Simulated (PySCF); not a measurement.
Gas-phase reaction: GaH + NH₃ + 4 Cl ⇌ GaCl₂NH₂ + 2 HCl

Energies from PySCF, thermal terms from the rigid-rotor harmonic-oscillator model, ideal gas at 1 bar. † marks an energy on the PBE0/def2-TZVP geometry and frequencies; other levels use their own. 6-31G* has spherical d functions here. Open shells (unrestricted): Cl (multiplicity 2); the rest are closed-shell singlets. Spin-orbit splitting is ignored; it lowers the true energy and changes the entropy of Cl. B3LYP is the form with VWN-RPA correlation. Ga: all electrons, no relativistic terms. GaH, GaCl₂NH₂: computed as isolated molecules; such fragments, hydroxides, amides, oligomers or adducts are transient or little studied in the gas. Warning, point group unlike the PBE0 one: GaCl₂NH₂ (B3LYP/6-31G*, PBE/def2-SVP).

LDA/def2-TZVP† gives ΔH°(298 K) = -1391 kJ.

Problem. What do B3LYP/6-31G*, M06-2X/def2-TZVP†, PBE/def2-SVP give?

Solution. B3LYP/6-31G*: -1059 kJ; M06-2X/def2-TZVP†: -1211 kJ; PBE/def2-SVP: -1198 kJ. For scale, ΔH°(298 K) is -1391 kJ at this level, -1189 kJ at ωB97M-V/def2-TZVP†, and runs from -1391 to -810 kJ over the 20 levels computed.
